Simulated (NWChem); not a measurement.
System meant: C₃H₆OSi; SMILES C1(C[SiH2]O1)=C

NWChem input:

```
start job
memory heap 200 mb stack 900 mb global 1100 mb
geometry units angstroms noautosym nocenter noautoz
  C      0.153633     2.215393     0.000000
  C      0.020269     0.890129     0.000000
  C     -1.222426     0.007295     0.000000
  Si     0.057637    -1.373855     0.000000
  O      1.078904     0.000684     0.000000
  H     -0.730033     2.854048     0.000000
  H      1.144712     2.672583     0.000000
  H     -1.850936     0.119163     0.895813
  H     -1.850936     0.119163    -0.895813
  H      0.208735    -2.217481     1.218252
  H      0.208735    -2.217481    -1.218252
end
basis spherical
  C library 6-31g*
  Si library 6-31g*
  O library 6-31g*
  H library 6-31g*
end
dft
  xc m06-2x
  iterations 150
end
property
  shielding 9 1 2 3 4 5 6 7 8 10
end
task dft property
```

End of the output:

```
 Vector   26  Occ=0.000000D+00  E= 8.039066D-02
              MO Center=  2.5D-02, -1.5D+00,  5.8D-10, r^2= 5.2D+00
   Bfn.  Coefficient  Atom+Function         Bfn.  Coefficient  Atom+Function
  ----- ------------  ---------------      ----- ------------  ---------------
    54      1.628352   4 Si py               34     -0.901892   3 C  s
    20     -0.641416   2 C  s                84      0.479125  10 H  s
    86      0.479125  11 H  s                53     -0.446973   4 Si px
    52      0.417770   4 Si s                22      0.357060   2 C  py
    36      0.347519   3 C  py                6     -0.266275   1 C  s

 center of mass
 --------------
 x =   0.07458420 y =   0.00590743 z =   0.00000000

 moments of inertia (a.u.)
 ------------------
         539.824032300855          -5.661901577260           0.000000000000
          -5.661901577260         179.473694431179           0.000000000000
           0.000000000000           0.000000000000         686.379489363176

     Multipole analysis of the density
     ---------------------------------

     L   x y z        total         alpha         beta         nuclear
     -   - - -        -----         -----         ----         -------
     0   0 0 0     -0.000000    -23.000000    -23.000000     46.000000

     1   1 0 0     -0.744744     -0.634366     -0.634366      0.523989
     1   0 1 0     -0.507952     -0.989456     -0.989456      1.470961
     1   0 0 1      0.000000      0.000000      0.000000      0.000000

     2   2 0 0    -27.773041    -62.544409    -62.544409     97.315777
     2   1 1 0     -0.200225     -1.177034     -1.177034      2.153843
     2   1 0 1     -0.000000     -0.000000     -0.000000      0.000000
     2   0 2 0    -26.246397   -166.282428   -166.282428    306.318458
     2   0 1 1     -0.000000     -0.000000     -0.000000      0.000000
     2   0 0 2    -28.634000    -22.482663    -22.482663     16.331326

          -----------------------------------------
          Chemical Shielding Tensors (GIAO, in ppm)
          -----------------------------------------

 ------------------------------------------------------------------------
  xm06: d2 not coded                    0
 ------------------------------------------------------------------------
 ------------------------------------------------------------------------
  current input line :
    29: task dft property
 ------------------------------------------------------------------------
 ------------------------------------------------------------------------
 This error has not yet been assigned to a category
 ------------------------------------------------------------------------
 For more information see the NWChem manual at https://nwchemgit.github.io

0: xm06: d2 not coded:Received an Error in Communication
```

Find the fault in this run and fix the input.

The run crashed. Cause: this functional's second derivatives, which shieldings need, aren't coded here; the fix takes a hybrid GGA instead. This input runs:
```
start job
memory heap 200 mb stack 900 mb global 1100 mb
geometry units angstroms noautosym nocenter noautoz
  C      0.153633     2.215393     0.000000
  C      0.020269     0.890129     0.000000
  C     -1.222426     0.007295     0.000000
  Si     0.057637    -1.373855     0.000000
  O      1.078904     0.000684     0.000000
  H     -0.730033     2.854048     0.000000
  H      1.144712     2.672583     0.000000
  H     -1.850936     0.119163     0.895813
  H     -1.850936     0.119163    -0.895813
  H      0.208735    -2.217481     1.218252
  H      0.208735    -2.217481    -1.218252
end
basis spherical
  * library 6-31g*
end
dft
  xc pbe0
  iterations 150
end
property
  shielding 9 1 2 3 4 5 6 7 8 10
end
task dft property
```
It converges to -482.26132 Ha (PBE0/6-31G* (spherical d), GIAO).
